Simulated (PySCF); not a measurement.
Gas-phase reaction: 2 InH + InI3 + 2 O = 3 InI + H2O2

Energies from PySCF, thermal terms from the rigid-rotor harmonic-oscillator model, ideal gas at 1 bar. S°(298 K) at PBE0/def2-TZVP differs from the NASA 1993 table for H2O2 (-8 J/mol/K); whether the harmonic model or the table's entry is off was not settled. † marks an energy on the PBE0/def2-TZVP geometry and frequencies. CCSD(T) freezes the core. Open shells (unrestricted): O (multiplicity 3, electronic degeneracy 9); the rest are closed-shell singlets. Spin-orbit splitting is ignored; it lowers the true energy and changes the entropy of O. I, In: scalar-relativistic def2 core potential, no spin-orbit coupling. No R ln 2 is added for the mirror-image form of H2O2. InH: computed as isolated molecules; such fragments, hydroxides, amides, oligomers or adducts are transient or little studied in the gas. CCSD(T) isn't extrapolated to the basis-set limit; its ΔH°(298 K) is -756.9 kJ in def2-SVP and -816.4 kJ in def2-TZVPP. The harmonic model lacks anharmonicity and excited electronic states, which grow with temperature; levels with a mode under 35 cm⁻¹ are left out. Internal rotation in H2O2 is treated as a harmonic vibration of one conformer, which makes the entropy rough. Soft modes under 120 cm⁻¹ make the harmonic entropy rough for InI3.

ΔH° and ΔS° at 298 K: BLYP/def2-TZVP† -933 kJ, -108 J/K; CCSD(T)/def2-SVP† -757 kJ, -108 J/K; PBE0/def2-QZVP† -866 kJ, -108 J/K; PBE0/def2-SVP† -863 kJ, -108 J/K.

With the heat capacities included, give log10 K (1 bar) at 800, 1200, 1400, 1800, 2000 K from BLYP/def2-TZVP†, CCSD(T)/def2-SVP†, PBE0/def2-QZVP†, PBE0/def2-SVP†.


```tsv
T (K)	BLYP/def2-TZVP†	CCSD(T)/def2-SVP†	PBE0/def2-QZVP†	PBE0/def2-SVP†
800	54.8	43.3	50.4	50.2
1200	34.1	26.5	31.2	31.1
1400	28.2	21.6	25.7	25.6
1800	20.2	15.1	18.3	18.2
2000	17.4	12.8	15.7	15.6
```
